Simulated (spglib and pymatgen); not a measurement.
Simulated powder pattern, Cu Kα1, λ = 1.54056 Å (kinematic, ideal powder, no thermal factors, no anomalous dispersion; the 14 strongest lines at most, above 1 %, up to 2θ = 90°):

| 2θ (°) | I/Imax (%) |
|---|---|
| 31.55 | 23 |
| 32.03 | 37 |
| 34.27 | 37 |
| 35.91 | 24 |
| 37.53 | 78 |
| 38.33 | 100 |
| 40.27 | 49 |
| 41.70 | 23 |
| 43.21 | 11 |
| 63.49 | 40 |
| 64.53 | 20 |
| 66.15 | 26 |
| 67.27 | 32 |
| 78.87 | 9.2 |

Question: Pick the candidate that matches the pattern.
(A) Zr9CoMo4, P6₃/mmc (No. 194), a = b = 8.8069 Å, c = 8.4443 Å, α = β = 90.00°, γ = 120.00°
(B) Hf9CoMo4, P6₃/mmc (No. 194), a = b = 8.6569 Å, c = 8.3687 Å, α = β = 90.00°, γ = 120.00°
(C) Hf9Mo4P, P6₃/mmc (No. 194), a = b = 8.6402 Å, c = 8.6313 Å, α = β = 90.00°, γ = 120.00°
(D) Hf9FeMo4, P6₃/mmc (No. 194), a = b = 8.6663 Å, c = 8.4267 Å, α = β = 90.00°, γ = 120.00°

Answer: B, Hf9CoMo4, P6₃/mmc (No. 194), a = b = 8.6569 Å, c = 8.3687 Å, α = β = 90.00°, γ = 120.00°

Other candidates: Hf9Mo4P, DFT-relaxed, Materials Project mp-1192670; Zr9CoMo4, DFT-relaxed, Materials Project mp-1005986; Hf9FeMo4, DFT-relaxed, Materials Project mp-1193558.

Structure: Materials Project mp-973612, relaxed with DFT. Analysis: spglib and pymatgen, 0.01 Å.
